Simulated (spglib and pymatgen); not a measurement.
**CaSnPd: a form to analyse**

```
CELL_PARAMETERS angstrom
      7.35881     0.00000     0.00000
      0.00000     4.63729     0.00000
      0.00000     0.00000     7.98915
ATOMIC_POSITIONS crystal
  Ca 0.47955 0.75000 0.81312
  Ca 0.52045 0.25000 0.18688
  Ca 0.02045 0.25000 0.31312
  Ca 0.97955 0.75000 0.68688
  Sn 0.33230 0.75000 0.42688
  Sn 0.66770 0.25000 0.57312
  Sn 0.16770 0.25000 0.92688
  Sn 0.83230 0.75000 0.07312
  Pd 0.20825 0.75000 0.10724
  Pd 0.79175 0.25000 0.89276
  Pd 0.29175 0.25000 0.60724
  Pd 0.70825 0.75000 0.39276
```

Question: Convert this structure to an XYZ file.

Answer: 
```xyz
12
Lattice="7.3588 0.0000 0.0000 0.0000 4.6373 0.0000 0.0000 0.0000 7.9892" Properties=species:S:1:pos:R:3 pbc="T T T"
Ca     3.5289     3.4780     6.4961
Ca     3.8299     1.1593     1.4930
Ca     0.1505     1.1593     2.5016
Ca     7.2083     3.4780     5.4876
Sn     2.4453     3.4780     3.4104
Sn     4.9135     1.1593     4.5787
Sn     1.2341     1.1593     7.4050
Sn     6.1247     3.4780     0.5842
Pd     1.5325     3.4780     0.8568
Pd     5.8263     1.1593     7.1324
Pd     2.1469     1.1593     4.8513
Pd     5.2119     3.4780     3.1378
```

Structure: Materials Project mp-30437, relaxed with DFT. Analysis: spglib and pymatgen, 0.01 Å.
